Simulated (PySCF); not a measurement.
Gas-phase reaction: 3 Al(CH₃)₃ + C₆H₆ ⇌ 3 AlCH₃ + 4 C₃H₆ (propylene)

Computed with PySCF and rigid-rotor harmonic-oscillator thermochemistry at 1 bar. † marks an energy on the PBE0/def2-TZVP geometry and frequencies; other levels use their own. MP2 and CCSD(T) freeze the core. All species are closed-shell singlets. Methyl groups turn as free rotors in Al(CH₃)₃. AlCH₃: computed as isolated molecules; such fragments, hydroxides, amides, oligomers or adducts are transient or little studied in the gas. MP2 isn't extrapolated to the basis-set limit; its ΔH°(298 K) is 744.1 kJ in def2-SVP and 792.1 kJ in def2-TZVPP. CCSD(T) isn't extrapolated to the basis-set limit. The harmonic model lacks anharmonicity and excited electronic states, which grow with temperature; levels with a mode under 35 cm⁻¹ are left out. Internal rotation in C₃H₆ (propylene) is treated as a harmonic vibration of one conformer, which makes the entropy rough.

```json
[
 {"level": "CCSD(T)/def2-SVP†", "ΔE electronic, kJ": "622", "ΔH°(298 K), kJ": "635", "ΔS°(298 K), J/K": "466", "ΔG°(1600 K), kJ": "-82"},
 {"level": "MP2/def2-SVP†", "ΔE electronic, kJ": "731", "ΔH°(298 K), kJ": "744", "ΔS°(298 K), J/K": "466", "ΔG°(1600 K), kJ": "27"},
 {"level": "MP2/def2-TZVPP†", "ΔE electronic, kJ": "779", "ΔH°(298 K), kJ": "792", "ΔS°(298 K), J/K": "466", "ΔG°(1600 K), kJ": "75"},
 {"level": "PBE/def2-SVP", "ΔE electronic, kJ": "713", "ΔH°(298 K), kJ": "722", "ΔS°(298 K), J/K": "466", "ΔG°(1600 K), kJ": "1"},
 {"level": "LDA/def2-TZVP†", "ΔE electronic, kJ": "801", "ΔH°(298 K), kJ": "814", "ΔS°(298 K), J/K": "466", "ΔG°(1600 K), kJ": "97"},
 {"level": "ωB97M-V/def2-TZVP†", "ΔE electronic, kJ": "712", "ΔH°(298 K), kJ": "726", "ΔS°(298 K), J/K": "466", "ΔG°(1600 K), kJ": "8"}
]
```
ΔH° is lowest at CCSD(T)/def2-SVP† and highest at LDA/def2-TZVP†. No reference value is set beside these.
